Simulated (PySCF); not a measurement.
Gas-phase reaction: CHF2 + CH2CHF ⇌ CF3 + 2 CH2

Computed with PySCF and rigid-rotor harmonic-oscillator thermochemistry at 1 bar. † marks an energy on the PBE0/def2-TZVP geometry and frequencies. MP2 and CCSD(T) freeze the core. Open shells (unrestricted): CHF2 (multiplicity 2), CF3 (multiplicity 2), CH2 (multiplicity 3); the rest are closed-shell singlets. B3LYP is the form with VWN-RPA correlation. CHF2: computed as isolated molecules; such fragments, hydroxides, amides, oligomers or adducts are transient or little studied in the gas. MP2 isn't extrapolated to the basis-set limit. CCSD(T) isn't extrapolated to the basis-set limit.

MP2/def2-TZVPP† gives ΔH°(298 K) = 691 kJ.

### Question
What do B3LYP/def2-TZVP†, CCSD(T)/def2-SVP†, r2SCAN/def2-TZVP† give?

### Answer
B3LYP/def2-TZVP†: 692 kJ; CCSD(T)/def2-SVP†: 650 kJ; r2SCAN/def2-TZVP†: 645 kJ. For scale, ΔH°(298 K) is 691 kJ at this level, 703 kJ at ωB97M-V/def2-TZVP†, and runs from 410 to 1012 kJ over the 20 levels computed.
